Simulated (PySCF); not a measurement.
Gas-phase reaction: BH₂ + 2 BCl₃ → 3 BCl₂ + 2 H

Energies from PySCF, thermal terms from the rigid-rotor harmonic-oscillator model, ideal gas at 1 bar. The comparison is the NASA 1993 polynomial table, which mixes measured and estimated data. After a fit of one offset per element over all species, the range-separated, M06-2X, PBE0/def2-QZVP and CCSD(T)/def2-TZVPP enthalpies, where run, lie to one side of the table for BH₂ (+121 kJ/mol), BCl₂ (+48 kJ/mol): a fault of the table's entry, another state or a shared error of the levels is possible; this was not checked at source. † marks an energy on the PBE0/def2-TZVP geometry and frequencies; other levels use their own. CCSD(T) freezes the core. 6-31G* has spherical d functions here. Open shells (unrestricted): BH₂ (multiplicity 2), BCl₂ (multiplicity 2), H (multiplicity 2); the rest are closed-shell singlets. B3LYP is the form with VWN-RPA correlation. CCSD(T) isn't extrapolated to the basis-set limit. The table's entry may be an old estimate for BH₂, BCl₂ (not checked at source).

| level | ΔH°(298 K), kJ |
|---|---|
| table | 802.6 |
| B3LYP/6-31G* | 816.7 |
| BLYP/def2-TZVP† | 780.8 |
| CCSD(T)/def2-SVP† | … |
| HF/6-31G* | … |
| HF/def2-TZVP† | … |
| PBE/def2-TZVP† | 770.6 |
| r2SCAN/def2-TZVP† | … |
| ωB97M-V/def2-TZVP† | 844.8 |

### Question
Fill in the missing entries.

### Answer

- CCSD(T)/def2-SVP†, ΔH°(298 K), kJ: 807.8
- HF/6-31G*, ΔH°(298 K), kJ: 651.9
- HF/def2-TZVP†, ΔH°(298 K), kJ: 651.3
- r2SCAN/def2-TZVP†, ΔH°(298 K), kJ: 776.3
